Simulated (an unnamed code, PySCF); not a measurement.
This triplet is an excited state, 1.65 eV above the relaxed singlet at the level frozen-core CCSD(T)/cc-pVTZ // B3LYP-D3(BJ)/def2-TZVP (unnamed code).

Z-matrix (Å, degrees):
```
Ge
C 1 2.0259
H 2 1.0873 1 108.13
H 2 1.0881 3 110.73 1 117.83
H 2 1.0882 3 110.77 4 123.92
S 1 2.2446 2 115.84 3 175.81
H 6 1.3480 1 98.65 2 93.38
```
Charge 0, spin multiplicity 3.

Task: Predict the highest occupied spin orbital, total energy and dipole moment from PBE-D3(BJ)/def2-TZVP // B3LYP-D3(BJ)/def2-TZVP (PySCF 2.14.0).

Result: 
```yaml
highest_occupied_spin_orbital: -3.95 eV
total_energy: -2515.1525 Ha
dipole_moment: 0.352 e·Å
```
